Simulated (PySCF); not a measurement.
Gas-phase reaction: AlCl₃.H₂O + 3 O → AlCl + 2 OH + 2 ClO

Energies from PySCF (xtb for GFN2), thermal terms from the rigid-rotor harmonic-oscillator model, ideal gas at 1 bar. † marks an energy on the PBE0/def2-TZVP geometry and frequencies; other levels use their own. 6-31G* has spherical d functions here. Open shells (unrestricted): O (multiplicity 3, electronic degeneracy 9), OH (multiplicity 2, electronic degeneracy 4), ClO (multiplicity 2, electronic degeneracy 4); the rest are closed-shell singlets. GFN2 has no spin-polarisation term. Spin-orbit splitting is ignored; it lowers the true energy and changes the entropy of O, OH, ClO. B3LYP is the form with VWN-RPA correlation. Adducts (AlCl₃.H₂O) have no counterpoise correction, and HF, PBE, BLYP, B3LYP and PBE0 lack dispersion. AlCl₃.H₂O: computed as isolated molecules; such fragments, hydroxides, amides, oligomers or adducts are transient or little studied in the gas. The harmonic model lacks anharmonicity and excited electronic states, which grow with temperature; levels with a mode under 35 cm⁻¹ are left out. Soft modes under 120 cm⁻¹ make the harmonic entropy rough for AlCl₃.H₂O.

```csv
level,"ΔE electronic, kJ","ΔH°(298 K), kJ","ΔS°(298 K), J/K","ΔG°(1800 K), kJ"
B3LYP/6-31G*,416,395,191,95
BLYP/def2-TZVP†,257,238,187,-54
GFN2-xTB,-274,-287,159,-520
PBE0/def2-SVP†,498,479,187,188
LDA/def2-TZVP†,227,208,187,-84
ωB97X-V/def2-TZVP†,428,409,187,117
```
ΔH° is lowest at GFN2-xTB and highest at PBE0/def2-SVP†. No reference value is set beside these.
